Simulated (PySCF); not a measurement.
AlCl2, charge +1. Atoms are numbered in the order given.

```xyz
3

Al     0.0000     0.0000     0.0000
Cl     0.0000     0.0000    -2.0021
Cl     0.0000     0.0000     2.0021
```
Charge +1, spin multiplicity 1.

Geometry: TPSSh-D3(BJ)/def2-TZVP. The spin state was assumed, not searched. The isomer is the one that the SMILES or the coordinates give; other isomers of the formula were not compared.

Level of theory: TPSSh-D3(BJ)/def2-TZVP in PySCF.

Frequencies are harmonic and unscaled.

Modes within 1.5 cm⁻¹ of each other (mostly degenerate sets) share a row, with their intensities summed.

### Question
List the normal modes with their intensities. (Estimate from the structure and the level; the computed values follow.)

### Answer

| mode | ν (cm⁻¹) | IR (km/mol) | Raman (Å⁴/amu) | depolarisation | moving atoms (share of kinetic energy) |
|---|---|---|---|---|---|
| 1–2 | 134 | 94.6 | 0.0 | – | Al 72 %, Cl 28 % |
| 3 | 423 | 0.0 | 22.4 | 0.18 | Cl 100 % |
| 4 | 797 | 163.8 | 0.0 | – | Al 72 %, Cl 28 % |
